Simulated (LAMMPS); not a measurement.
Size series of Ni (fcc), shape decahedron, heated in steps.

All values are model results, not measurements: classical MD, pair style adp, file Ni.adp, run in LAMMPS.

| atoms | energy above bulk (eV/atom) |
|---|---|
| 100 | 0.775 |
| 247 | 0.554 |
| 695 | 0.391 |

Question: Fit a straight line, y = a + b x^(-1/3), to these rows (x is the first column, y the second) and predict the run at x = 383.

Answer: Least squares gives a = -0.036516 and b = 3.751. At x = 383 the fit predicts 0.480 eV/atom. The run itself gave 0.483 eV/atom, so the fit is 0.61 % low.
